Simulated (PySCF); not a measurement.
PySCF input file for BeF, SMILES [Be+][F], charge +1, PBE0-D3(BJ)/def2-TZVPD. Geometry: PBE0-D3(BJ)/def2-TZVPD. The multiplicity is an assumed one; other spin states were not compared.

```python
import numpy as np
from pyscf import gto, scf, dft
from pyscf.hessian import thermo

mol = gto.M(
    atom='''
    Be    0.00000000    0.00000000   -0.91230986
    F     0.00000000    0.00000000    0.40547105
    ''',
    basis='def2-TZVPD',
    charge=1,
    spin=0,
    max_memory=1600,
    verbose=3,
)
mf = dft.RKS(mol, xc='pbe0').density_fit(auxbasis='def2-universal-jkfit')
mf.disp = 'd3bj'
mf.grids.level = 3
mf.conv_tol = 1e-11
mf.max_cycle = 100
mf.kernel()

# [left out here: the lines that compute and print the analytic Hessian (its translational invariance restored by hand, since the grid's response is missing), thermochemistry and intensities]
```

Log of the run:

```
converged SCF energy = -114.193805484711

WARN: DFTD3 does not support analytical Hessian, using finite difference


WARN: Mole.unit (angstrom) is changed to Bohr

Mode                                 0
Irrep
Freq [cm^-1]                     1431.4925
Reduced mass [au]                  10.8465
Force const [Dyne/A]               13.0954
Char temp [K]                    2059.5991
Normal mode                   x     y     z
       0  Be                 0.00  0.00  0.27
       1   F                 0.00  0.00 -0.13
temperature 298.1500 [K]
pressure 101325.00 [Pa]
Rotational constants [GHz] inf 47.61084 47.61084
Symmetry number 1
Zero-point energy (ZPE) 0.00326 [Eh]   8562.227 [J/mol]
                           tot       elec      trans        rot        vib
Entropy [J/mol/K]       199.191      0.000    150.309     48.816      0.066
Cv [J/mol/K]             21.184      0.000     12.472      8.314      0.397
Cp [J/mol/K]             29.498      0.000     20.786      8.314      0.397
Internal energy [J/mol]                      3718.434   2478.956   8579.365
Internal energy [Eh]   -114.18818  -114.19381
Enthalpy [J/mol]                             6197.391   2478.956   8579.365
Enthalpy [Eh]          -114.18723
Gibbs free energy [J/mol]                  -38617.165 -12075.610   8559.747
Gibbs free energy [Eh] -114.20985
static polarisability / bohr^3: [[ 6.724  0.    -0.   ]
 [-0.     6.724 -0.   ]
 [ 0.    -0.     8.059]]
largest difference of analytic and finite-field dipole derivatives / e: 0.0002744521329831606
mode   freq/cm-1   IR/(km/mol)   Raman/(A^4/amu)   depolarisation
   1     1431.49       259.661             9.593            0.031
max |gradient| / (hartree/bohr): 9.174808623965453e-05
APT charges: [ 1.5467 -0.5467]
```

Self-consistency was reached.

Cost: around 16 core-seconds (rough).
